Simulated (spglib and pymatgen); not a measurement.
## Ca2Eu2In3Ge4 in C2/m

Space group C2/m (No. 12); a = 16.7044 Å, b = 4.7058 Å, c = 7.4171 Å, α = 90.00°, β = 107.06°, γ = 90.00°

```json
[
 {"atom": "Ca", "site": "4i", "symmetry": "m", "x": "0.0762", "y": "0.5000", "z": "0.3666"},
 {"atom": "Eu", "site": "4i", "symmetry": "m", "x": "0.3531", "y": "0.0000", "z": "0.0766"},
 {"atom": "In", "site": "2a", "symmetry": "2/m", "x": "0.0000", "y": "0.0000", "z": "0.0000"},
 {"atom": "In", "site": "4i", "symmetry": "m", "x": "0.2134", "y": "0.0000", "z": "0.6247"},
 {"atom": "Ge", "site": "4i", "symmetry": "m", "x": "0.0539", "y": "0.0000", "z": "0.6584"},
 {"atom": "Ge", "site": "4i", "symmetry": "m", "x": "0.1902", "y": "0.0000", "z": "0.2288"}
]
```

Task: Expand the sites to the full conventional cell.

Result: 22 atoms, in fractional coordinates:

```csv
atom,x,y,z
Ca,0.0762,0.5000,0.3666
Ca,0.4238,0.0000,0.6334
Ca,0.5762,0.0000,0.3666
Ca,0.9238,0.5000,0.6334
Eu,0.1469,0.5000,0.9234
Eu,0.3531,0.0000,0.0766
Eu,0.6469,0.0000,0.9234
Eu,0.8531,0.5000,0.0766
In,0.0000,0.0000,0.0000
In,0.5000,0.5000,0.0000
In,0.2134,0.0000,0.6247
In,0.2866,0.5000,0.3753
In,0.7134,0.5000,0.6247
In,0.7866,0.0000,0.3753
Ge,0.0539,0.0000,0.6584
Ge,0.4461,0.5000,0.3416
Ge,0.5539,0.5000,0.6584
Ge,0.9461,0.0000,0.3416
Ge,0.1902,0.0000,0.2288
Ge,0.3098,0.5000,0.7712
Ge,0.6902,0.5000,0.2288
Ge,0.8098,0.0000,0.7712
```

Structure: Materials Project mp-1227823, relaxed with DFT. Worked out with spglib and pymatgen to 0.01 Å.
